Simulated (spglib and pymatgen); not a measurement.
Space group Pmn2₁ (No. 31); a = 7.788 Å, b = 7.045 Å, c = 6.636 Å, α = β = γ = 90.00°

```tsv
atom	site	symmetry	x	y	z
Cd	2a	m..	0.0000	0.1445	0.0158
Ag	4b	1	0.2430	0.3238	0.4947
Ge	2a	m..	0.5000	0.1737	0.0121
S	2a	m..	0.0000	0.8199	0.1766
S	4b	1	0.2685	0.3337	0.1191
S	2a	m..	0.0000	0.1212	0.6310
```

Q: List the strongest reflections for Mo Kα radiation (λ = 0.71073 Å).

A: Simulated powder pattern, Mo Kα, λ = 0.71073 Å (kinematic, ideal powder, no thermal factors, no anomalous dispersion; the 30 strongest lines at most, above 1 %, up to 2θ = 45°):

| 2θ (°) | I/Imax (%) | hkl |
|---|---|---|
| 11.58 | 28 | (020) |
| 11.97 | 60 | (210) |
| 12.30 | 63 | (002) |
| 13.12 | 50 | (021) |
| 13.46 | 100 | (211) |
| 16.92 | 13 | (022) |
| 17.19 | 27 | (212) |
| 20.36 | 50 | (230) |
| 21.03 | 24 | (400) |
| 21.87 | 28 | (023) |
| 22.08 | 55 | (213) |
| 23.85 | 38 | (232) |
| 24.07 | 7.3 | (420) |
| 24.10 | 10 | (041) |
| 24.43 | 19 | (402) |
| 24.87 | 18 | (421) |
| 29.89 | 9.3 | (043) |
| 30.53 | 20 | (423) |
| 31.75 | 7.3 | (251)+(324) |
| 32.20 | 8.0 | (441) |
| 32.24 | 8.1 | (234) |
| 32.94 | 7.7 | (611) |
| 33.25 | 6.5 | (025) |
| 33.40 | 12 | (215) |
| 36.44 | 8.9 | (253) |
| 36.46 | 7.4 | (630) |
| 36.84 | 9.0 | (443) |
| 37.50 | 9.6 | (613) |
| 38.62 | 7.6 | (632) |
| 39.68 | 6.9 | (425) |

Coordinates from mp-554105 of the Materials Project (computed, not measured). Worked out with spglib and pymatgen to 0.01 Å.
